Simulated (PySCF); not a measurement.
Gas-phase reaction: 3 ethylsilane + 3 SiCl = 3 vinylsilane + Si₂H₆ + SiCl₃

Computed with PySCF and rigid-rotor harmonic-oscillator thermochemistry at 1 bar. † marks an energy on the PBE0/def2-TZVP geometry and frequencies; other levels use their own. MP2 and CCSD(T) freeze the core. 6-31G* has spherical d functions here. Open shells (unrestricted): SiCl (multiplicity 2), SiCl₃ (multiplicity 2); the rest are closed-shell singlets. Spin-orbit splitting is ignored; it lowers the true energy and changes the entropy of SiCl. MP2 isn't extrapolated to the basis-set limit. CCSD(T) isn't extrapolated to the basis-set limit.

```tsv
level	ΔH°(298 K), kJ
BLYP/def2-TZVP†	(withheld)
CCSD(T)/def2-SVP†	(withheld)
HF/6-31G*	(withheld)
M06-2X/def2-TZVP†	(withheld)
MP2/def2-SVP†	-276
PBE0/def2-QZVP†	-277
LDA/def2-TZVP†	-310
ωB97M-V/def2-TZVP†	-290
ωB97X-V/def2-TZVP†	-314
```

**Question.** What belongs in the gaps?

**Answer.** 
- BLYP/def2-TZVP†, ΔH°(298 K), kJ: -286
- CCSD(T)/def2-SVP†, ΔH°(298 K), kJ: -258
- HF/6-31G*, ΔH°(298 K), kJ: -191
- M06-2X/def2-TZVP†, ΔH°(298 K), kJ: -287
